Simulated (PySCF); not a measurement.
Tautomers of Oc1ccccn1. All species are isolated molecules in the gas phase. One relaxed conformer stands for each flexible species; it need not be the lowest. Strings in code marks are SMILES.

Calculation: B3LYP-D3(BJ)/def2-TZVP // PBE0-D4/def2-SVP (PySCF 2.14.0). All candidates: neutral, multiplicity 1. B3LYP has the VWN-RPA correlation part, as in Gaussian. Excitations are Tamm–Dancoff values on a coarser integration grid. The basis has no diffuse functions, so Rydberg states are missing or too high.

```json
{
 "LUMO": "-1.48 eV",
 "brightest of the four lowest singlets (TDA)": "4.60 eV",
 "HOMO–LUMO gap": "4.79 eV"
}
```

Identify which member has these values.
(A) `Oc1ccccn1` (H–O–C–N torsion 0°)
(B) `O=c1cccc[nH]1`
(C) `O=C1CC=CC=N1`

B, `O=c1cccc[nH]1`. The others give `Oc1ccccn1` (H–O–C–N torsion 0°): -1.00 eV, 5.21 eV, 5.70 eV; `O=C1CC=CC=N1`: -2.66 eV, 4.93 eV, 4.37 eV
